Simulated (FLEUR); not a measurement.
## MnZn: which magnetic order is lowest

Aim: find out whether MnZn carries moments, and which collinear order costs least.

Calculated with FLEUR MaX-R8.1; PBE; all-electron FLAPW, Dirac cores, scalar-relativistic bands.

## (1) The starting structure

It takes space group Pm-3m (No. 221, cubic). The conventional cell has a = 3.070 Å, b = 3.070 Å, c = 3.070 Å, α = 90.00°, β = 90.00°, γ = 90.00°. Nearest to Mn lie 8 Zn at 2.66 Å. Zn has 8 Mn at 2.66 Å nearest. Farther neighbours are not listed.

## (2) Run 1 (ferro +)

The parallel start comes first: it shows whether parallel moments hold.

inpgen writes inp.xml from crystal.txt; cutoffs, mixing, functional, smearing and local orbitals are then set in the file. The k list default-1 (kpts.xml, not shown) is a Γ-centred 10×10×10 mesh; where the ranks do not divide the number of points, some are split in two of half the weight.

inp.xml reads:

```
<?xml version="1.0" encoding="UTF-8" standalone="no"?>
<fleurInput fleurInputVersion="0.39">
   <comment>
      MnZn
   </comment>
   <calculationSetup>
      <cutoffs Kmax="3.6" Gmax="10.8" GmaxXC="10.8" numbands="0"/>
      <scfLoop itmax="90" minDistance="0.00002" maxIterBroyd="15" imix="Anderson" alpha="0.05" precondParam="0.0" spinf="2.0" sdNocoIR="T"/>
      <coreElectrons ctail="T" frcor="F" kcrel="0" coretail_lmax="0"/>
      <xcFunctional name="pbe" relativisticCorrections="F"/>
      <magnetism jspins="2"/>
      <soc l_soc="F" theta="0.0" phi="0.0" spav="F"/>
      <expertModes spex="0" secvar="F"/>
      <geometryOptimization l_f="F" forcealpha="1.0" forcemix="BFGS" epsdisp="0.00001" epsforce="0.00001"/>
      <ldaU l_linMix="F" mixParam="0.05" spinf="1.0"/>
   </calculationSetup>
   <cell>
      <bzIntegration valenceElectrons="27.0" mode="hist" fermiSmearingEnergy="0.00183747">
         <kPointListSelection listName="default-1"/>
         <xi:include xmlns:xi="http://www.w3.org/2001/XInclude" href="kpts.xml"> </xi:include>
      </bzIntegration>
      <xi:include xmlns:xi="http://www.w3.org/2001/XInclude" href="sym.xml"> </xi:include>
      <bulkLattice scale="1.0">
         <bravaisMatrix>
            <row-1>    5.8014592025219995     0.0000000000000000     0.0000000000000000</row-1>
            <row-2>    0.0000000000000000     5.8014592025219995     0.0000000000000000</row-2>
            <row-3>    0.0000000000000000     0.0000000000000000     5.8014592025219995</row-3>
         </bravaisMatrix>
      </bulkLattice>
   </cell>
   <atomSpecies>
      <species name="Manganese 3.500" element="Mn" atomicNumber="25">
         <mtSphere radius="2.45" gridPoints="811" logIncrement="0.015"/>
         <atomicCutoffs lmax="10" lnonsphr="8"/>
         <electronConfig flipSpins="F">
            <coreConfig>(1s1/2) (2s1/2) (2p1/2) (2p3/2)</coreConfig>
            <valenceConfig>(3s1/2) (3p1/2) (3p3/2) (4s1/2) (3d3/2) (3d5/2)</valenceConfig>
            <stateOccupation state="(3d3/2)" spinUp="1.25" spinDown="0.75"/>
            <stateOccupation state="(3d5/2)" spinUp="3.0" spinDown="0.0"/>
         </electronConfig>
         <energyParameters s="4" p="4" d="3" f="4"/>
         <lo type="SCLO" l="0" n="3" eDeriv="0"/>
         <lo type="SCLO" l="1" n="3" eDeriv="0"/>
      </species>
      <species name="Zinc (Zn)" element="Zn" atomicNumber="30">
         <mtSphere radius="2.45" gridPoints="811" logIncrement="0.015"/>
         <atomicCutoffs lmax="10" lnonsphr="8"/>
         <electronConfig flipSpins="F">
            <coreConfig>(1s1/2) (2s1/2) (2p1/2) (2p3/2) (3s1/2) (3p1/2) (3p3/2)</coreConfig>
            <valenceConfig>(4s1/2) (3d3/2) (3d5/2)</valenceConfig>
         </electronConfig>
         <energyParameters s="4" p="4" d="3" f="4"/>
      </species>
   </atomSpecies>
   <atomGroups>
      <atomGroup species="Manganese 3.500">
         <relPos label="                   1">.0000000000 .0000000000 .0000000000</relPos>
         <force calculate="T" relaxXYZ="TTT"/>
      </atomGroup>
      <atomGroup species="Zinc (Zn)">
         <relPos label="                   2">1.000/2.000 1.000/2.000 1.000/2.000</relPos>
         <force calculate="T" relaxXYZ="TTT"/>
      </atomGroup>
   </atomGroups>
   <output dos="F" band="F" slice="F">
      <bandDOS minEnergy="-.5*Htr" maxEnergy="0.5*Htr" sigma="0.015" storeEVData="T"/>
      <plotting iplot="0" polar="F">
         <plot TwoD="T" vec1="  1.0  0.0  0.0" vec2="  0.0  1.0  0.0" vec3="  0.0  0.0  1.0" zero="  0.0  0.0  0.0" file="plot"/>
      </plotting>
      <moessbauerParams electricFieldGradient="F" isomerShift="F" coreHyperfine="F" valenceHyperfine="F"/>
   </output>
</fleurInput>
```

crystal.txt reads:

```
MnZn
&input film=F cartesian=F /
3.07000000000  0.00000000000  0.00000000000
0.00000000000  3.07000000000  0.00000000000
0.00000000000  0.00000000000  3.07000000000
1.8897261246
1.0 1.0 1.0

2
25 0.00000000000  0.00000000000  0.00000000000 : 3.500
30 0.50000000000  0.50000000000  0.50000000000

&kpt div1=10 div2=10 div3=10 gamma=T /
```

Command:

```
> OMP_NUM_THREADS=1 inpgen -f crystal.txt > inpgen.log  # inp.xml is then edited as shown
> OMP_NUM_THREADS=1 mpirun -n 4 fleur_MPI > fleur.log
```

The log of the run:

```text
Welcome to FLEUR        (www.flapw.de)
      MaX-Release 8.1          (www.max-centre.eu)

 ========== k-point set info ==========
 Selected k-point list: default-1
 k-point list type: mesh
 10 x 10 x 10
 Number of k points: 56

 ------------Calculation Setup---------------------------
 Number of MPI-tasks      :            4
 Number of PE/node        :            4
 Number of OMP-threads    :            1
 k-points in parallel     :            4
 pe's per k-point         :            1
 No of k-point loops      :           14
 Eigenvalue solver        :       lapack
 Number of basis functions:          183
 Approximate size of matrices (H+S) per k-point:         0.000 GB
 --------------------------------------------------------
 Iteration:     1   Distance:      15.83880543 me/bohr^3
 Iteration:     2   Distance:      11.26588247 me/bohr^3
 Iteration:     3   Distance:       5.10578974 me/bohr^3
 Iteration:     4   Distance:       4.32676479 me/bohr^3
 Iteration:     5   Distance:       2.65738070 me/bohr^3
 Iteration:     6   Distance:       1.31793972 me/bohr^3
 Iteration:     7   Distance:       0.76179903 me/bohr^3
 Iteration:     8   Distance:       0.37031697 me/bohr^3
 Iteration:     9   Distance:       0.53464051 me/bohr^3
 Iteration:    10   Distance:       0.19785772 me/bohr^3
 Iteration:    11   Distance:       0.20896800 me/bohr^3
 Iteration:    12   Distance:       0.08003929 me/bohr^3
 Iteration:    13   Distance:       0.05880307 me/bohr^3
 Iteration:    14   Distance:       0.01399788 me/bohr^3
 Iteration:    15   Distance:       0.01745991 me/bohr^3
 Iteration:    16   Distance:       0.01708267 me/bohr^3
 Iteration:    17   Distance:       0.01336388 me/bohr^3
 Iteration:    18   Distance:       0.00481370 me/bohr^3
 Iteration:    19   Distance:       0.00476996 me/bohr^3
 Iteration:    20   Distance:       0.00392763 me/bohr^3
 Iteration:    21   Distance:       0.00209101 me/bohr^3
 Iteration:    22   Distance:       0.00110678 me/bohr^3
 Iteration:    23   Distance:       0.00075200 me/bohr^3
 Iteration:    24   Distance:       0.00011509 me/bohr^3
 Iteration:    25   Distance:       0.00009772 me/bohr^3
 Iteration:    26   Distance:       0.00002084 me/bohr^3
 Iteration:    27   Distance:       0.00000136 me/bohr^3

 ********************************************************************
 Run finished successfully
 Stop message:
   all done
 ********************************************************************

--- out.xml (last complete iteration) ---
<iteration numberForCurrentRun="   27" overallNumber="   27">
         <energyParameters units="Htr">
            <atomicEP atomType="1" spin="1" branch="4s" branchLowest="-2.68" branchHighest="1.55" value="0.1502235591"/>
            <atomicEP atomType="1" spin="1" branch="4p" branchLowest="-1.52" branchHighest="2.07" value="0.2818889822"/>
            <atomicEP atomType="1" spin="1" branch="3d" branchLowest="-9.99" branchHighest="0.31" value="0.1987489520"/>
            <atomicEP atomType="1" spin="1" branch="4f" branchLowest="-9.99" branchHighest="3.03" value="0.5926416194"/>
            <loAtomicEP atomType="1" spin="1" branch="3s" branchLowest="-26.83" branchHighest="-2.68" value="-2.6878415053"/>
            <loAtomicEP atomType="1" spin="1" branch="3p" branchLowest="-22.64" branchHighest="-1.52" value="-1.5397132735"/>
            <atomicEP atomType="2" spin="1" branch="4s" branchLowest="-4.36" branchHighest="1.05" value="0.1195060403"/>
            <atomicEP atomType="2" spin="1" branch="4p" branchLowest="-2.67" branchHighest="1.63" value="0.2908077818"/>
            <atomicEP atomType="2" spin="1" branch="3d" branchLowest="-9.99" branchHighest="0.06" value="0.0229853478"/>
            <atomicEP atomType="2" spin="1" branch="4f" branchLowest="-9.99" branchHighest="3.21" value="0.6301894393"/>
            <atomicEP atomType="1" spin="2" branch="4s" branchLowest="-2.56" branchHighest="1.64" value="0.1768695605"/>
            <atomicEP atomType="1" spin="2" branch="4p" branchLowest="-1.40" branchHighest="2.16" value="0.3007954972"/>
            <atomicEP atomType="1" spin="2" branch="3d" branchLowest="-9.99" branchHighest="0.44" value="0.2961311595"/>
            <atomicEP atomType="1" spin="2" branch="4f" branchLowest="-9.99" branchHighest="3.13" value="0.6051616365"/>
            <loAtomicEP atomType="1" spin="2" branch="3s" branchLowest="-26.77" branchHighest="-2.56" value="-2.5612294836"/>
            <loAtomicEP atomType="1" spin="2" branch="3p" branchLowest="-22.60" branchHighest="-1.40" value="-1.4155665375"/>
            <atomicEP atomType="2" spin="2" branch="4s" branchLowest="-4.36" branchHighest="1.05" value="0.1009074892"/>
            <atomicEP atomType="2" spin="2" branch="4p" branchLowest="-2.67" branchHighest="1.62" value="0.2692480967"/>
            <atomicEP atomType="2" spin="2" branch="3d" branchLowest="-9.99" branchHighest="0.06" value="0.0220828603"/>
            <atomicEP atomType="2" spin="2" branch="4f" branchLowest="-9.99" branchHighest="3.21" value="0.6068636200"/>
         </energyParameters>
         <bandgap value="0.0325961974" units="eV"/>
         <sumValenceSingleParticleEnergies value="-12.3526590578" units="Htr"/>
         <FermiEnergy value="0.2754777401" units="Htr"/>
         <valenceDensity>
            <mtCharges spin="1">
               <mtCharge atomType="1" total="8.5405054" s="1.1782293" p="3.1619327" d="4.1905998" f="0.0074933"/>
               <mtCharge atomType="2" total="5.5304886" s="0.3244992" p="0.2785836" d="4.9105601" f="0.0127984"/>
            </mtCharges>
            <mtCharges spin="2">
               <mtCharge atomType="1" total="5.3151696" s="1.1576161" p="3.1643661" d="0.9839468" f="0.0073036"/>
               <mtCharge atomType="2" total="5.6250510" s="0.3787229" p="0.3575564" d="4.8816048" f="0.0056427"/>
            </mtCharges>
            <spinDependentCharge spin="1" total="15.0611682" interstitial="0.9901742" mtSpheres="14.0709940"/>
            <spinDependentCharge spin="2" total="11.9388318" interstitial="0.9986113" mtSpheres="10.9402206"/>
            <totalCharge value="27.0000000000"/>
         </valenceDensity>
         <coreStates atomType="     1" atomicNumber=" 25" spin="1" kinEnergy="    526.7733653264" eigValSum="   -330.4581705534" lostElectrons=" 0.000000">
            <state n="1" l="0" j="0.5" energy="-235.7085151616" weight="1.0000000000"/>
            <state n="2" l="0" j="0.5" energy="-26.8261383753" weight="1.0000000000"/>
            <state n="2" l="1" j="0.5" energy="-22.8963922142" weight="1.0000000000"/>
            <state n="2" l="1" j="1.5" energy="-22.5135624011" weight="2.0000000000"/>
         </coreStates>
         <coreStates atomType="     1" atomicNumber=" 25" spin="2" kinEnergy="    527.3135255223" eigValSum="   -330.2903795498" lostElectrons=" 0.000000">
            <state n="1" l="0" j="0.5" energy="-235.7089544836" weight="1.0000000000"/>
            <state n="2" l="0" j="0.5" energy="-26.7748265026" weight="1.0000000000"/>
            <state n="2" l="1" j="0.5" energy="-22.8581266288" weight="1.0000000000"/>
            <state n="2" l="1" j="1.5" energy="-22.4742359674" weight="2.0000000000"/>
         </coreStates>
         <coreStates atomType="     2" atomicNumber=" 30" spin="1" kinEnergy="    858.1981714786" eigValSum="   -513.6386718992" lostElectrons=" 0.000620">
            <state n="1" l="0" j="0.5" energy="-349.5798571955" weight="1.0000000000"/>
            <state n="2" l="0" j="0.5" energy="-42.1677675552" weight="1.0000000000"/>
            <state n="2" l="1" j="0.5" energy="-37.0869318948" weight="1.0000000000"/>
            <state n="2" l="1" j="1.5" energy="-36.2097120719" weight="2.0000000000"/>
            <state n="3" l="0" j="0.5" energy="-4.3590793904" weight="1.0000000000"/>
            <state n="3" l="1" j="0.5" energy="-2.7504400083" weight="1.0000000000"/>
            <state n="3" l="1" j="1.5" energy="-2.6375858556" weight="2.0000000000"/>
         </coreStates>
         <coreStates atomType="     2" atomicNumber=" 30" spin="2" kinEnergy="    858.1870106249" eigValSum="   -513.6323991922" lostElectrons=" 0.000633">
            <state n="1" l="0" j="0.5" energy="-349.5802000025" weight="1.0000000000"/>
            <state n="2" l="0" j="0.5" energy="-42.1669296061" weight="1.0000000000"/>
            <state n="2" l="1" j="0.5" energy="-37.0864612925" weight="1.0000000000"/>
            <state n="2" l="1" j="1.5" energy="-36.2092081167" weight="2.0000000000"/>
            <state n="3" l="0" j="0.5" energy="-4.3578839800" weight="1.0000000000"/>
            <state n="3" l="1" j="0.5" energy="-2.7493775636" weight="1.0000000000"/>
            <state n="3" l="1" j="1.5" energy="-2.6365652571" weight="2.0000000000"/>
         </coreStates>
         <allElectronCharges>
            <spinDependentCharge spin="1" total="29.0611681" interstitial="0.9907506" mtSpheres="28.0704175"/>
            <spinDependentCharge spin="2" total="25.9388318" interstitial="0.9991996" mtSpheres="24.9396323"/>
            <totalCharge value="54.9999999851"/>
         </allElectronCharges>
         <magneticMomentsInMTSpheres units="muBohr">
            <globalMagMoment atomType="1" vec="0.00000   0.00000   3.22533"/>
            <localMagMoment atomType="1" vec="0.00000   0.00000   3.22533"/>
            <globalMagMoment atomType="2" vec="0.00000   0.00000  -0.09455"/>
            <localMagMoment atomType="2" vec="0.00000   0.00000  -0.09455"/>
         </magneticMomentsInMTSpheres>
         <moessbauerParams unitsHFF="kG" unitsIS="e/bohr^3" unitsEFG="Htr/bohr^2">
         </moessbauerParams>
         <totalEnergy value="    -2954.7726231368" units="Htr">
            <sumOfEigenvalues value="    -1700.3722802523">
               <coreElectrons value="-1688.0196211946"/>
               <valenceElectrons value="-12.3526590578"/>
            </sumOfEigenvalues>
            <densityCoulombPotentialIntegral value="-4541.8761441792"/>
            <densityEffectivePotentialIntegral value="-4702.9431571385"/>
            <chargeDenXCDenIntegral value="-124.0011168716"/>
            <FockExchangeEnergyValence value="0.0000000000"/>
            <FockExchangeEnergyCore value="0.0000000000"/>
            <atomTypeDependentContributions atomType="1">
               <electronNucleiInteractionDifferentMTs value="1380.9470101795"/>
               <MadelungTerm value="-9.1186761411"/>
            </atomTypeDependentContributions>
            <atomTypeDependentContributions atomType="2">
               <electronNucleiInteractionDifferentMTs value="2162.9665584765"/>
               <MadelungTerm value="-9.3720662646"/>
            </atomTypeDependentContributions>
            <tkbTimesEntropy value="0.0003574416"/>
            <freeEnergy value="-2954.7729805784"/>
            <extrapolationTo0K value="-2954.7728018576"/>
         </totalEnergy>
         <densityConvergence units="me/bohr^3">
            <chargeDensity spin="1" distance="0.0000007969"/>
            <chargeDensity spin="2" distance="0.0000008061"/>
            <overallChargeDensity distance="0.0000008455"/>
            <spinDensity distance="0.0000013619"/>
         </densityConvergence>
      </iteration>
```

Run time: 25 s. Hardware: 4 MPI ranks of Intel Xeon Platinum 8259CL at 2.50GHz (Skylake/Cascade Lake), shared host; peak memory 0.26 GiB; 97 s of CPU time.

Read from the output:

```yaml
free_energy: -80403.4688 eV
program_s_band_gap_on_this_mesh_in_a_metal_only_a_level_spacing: 0.03260 eV
magnetization: 3.122 μB
final_state: ferromagnetic, with opposed induced moments
largest_moment: 3.225 μB
```

After 27 cycles the largest moment stands at 3.23 μB.

[end of part 1 of 3]

[Logs and program files are shortened in this print: banners, set-up blocks, solver, clock and traceback lines can be left out without a mark of their own.]

[Logs are printed without paths, hosts, clocks, repeated set-up lines and the standing remarks that a program may print on its own settings, such as how far it seeks lower states.]

[Hosts, paths, dates, database ids (printed as entryN), source tags and the programs' standing remarks are cut or masked in the printed files.]

[Where a cell is said to come from a database of computed structures, the database is the Materials Project.]
